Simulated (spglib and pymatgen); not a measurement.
Na₂ZnS₂: orthorhombic, a = 6.3811 Å, b = 11.1404 Å, c = 5.8479 Å, α = 90.00°, β = 90.00°, γ = 90.00°.

Q: Give the spacings of the planes (1 2 -2) and (231) and the angle between them.

A: d(1 2 -2) = 2.399 Å, d(231) = 2.236 Å, angle between normals 77.9°; both lie in the zone [8 -5 -1].

Q: Compute d for (2 -1 3) and (203) and their interplanar angle.

A: d(2 -1 3) = 1.645 Å, d(203) = 1.663 Å, angle between normals 8.5°; both lie in the zone [-3 0 2].

Q: Compute d for (-1 3 2) and (1 -2 1) and their interplanar angle.

A: d(-1 3 2) = 2.161 Å, d(1 -2 1) = 3.409 Å, angle between normals 96.1°; both lie in the zone [7 3 -1].

The structure is the DFT-relaxed one (GGA, GGA+U or r2SCAN) of Materials Project entry mp-8257. Analysis: spglib and pymatgen, 0.01 Å.
